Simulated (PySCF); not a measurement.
Gas-phase reaction: 2 GaH₃ + 2 N₂ = 2 GaNH₂ + N₂H₂

Method: PySCF energies plus ideal-gas RRHO corrections (1 bar). † marks an energy on the PBE0/def2-TZVP geometry and frequencies. CCSD(T) freezes the core. All species are closed-shell singlets. B3LYP is the form with VWN-RPA correlation. Ga: all electrons, no relativistic terms. GaH₃, GaNH₂: computed as isolated molecules; such fragments, hydroxides, amides, oligomers or adducts are transient or little studied in the gas. CCSD(T) isn't extrapolated to the basis-set limit; its ΔH°(298 K) is 190.1 kJ in def2-SVP and 145.4 kJ in def2-TZVPP. The harmonic model lacks anharmonicity and excited electronic states, which grow with temperature; levels with a mode under 35 cm⁻¹ are left out.

ΔH° and ΔS° at 298 K: B3LYP/def2-TZVP† 86 kJ, -99 J/K; BLYP/def2-TZVP† 80 kJ, -99 J/K; CCSD(T)/def2-TZVPP† 145 kJ, -99 J/K; HF/def2-TZVP† 229 kJ, -99 J/K; PBE0/def2-SVP† 79 kJ, -99 J/K.

Q: With the heat capacities included, give log10 K (1 bar) at 500, 800, 1000, 1600, 2000 K from B3LYP/def2-TZVP†, BLYP/def2-TZVP†, CCSD(T)/def2-TZVPP†, HF/def2-TZVP†, PBE0/def2-SVP†.

A: 
| T (K) | B3LYP/def2-TZVP† | BLYP/def2-TZVP† | CCSD(T)/def2-TZVPP† | HF/def2-TZVP† | PBE0/def2-SVP† |
|---|---|---|---|---|---|
| 500 | -14.2 | -13.6 | -20.4 | -29.1 | -13.4 |
| 800 | -11.0 | -10.6 | -14.9 | -20.3 | -10.5 |
| 1000 | -10.0 | -9.6 | -13.0 | -17.4 | -9.5 |
| 1600 | -8.5 | -8.3 | -10.4 | -13.1 | -8.2 |
| 2000 | -8.0 | -7.9 | -9.5 | -11.7 | -7.8 |
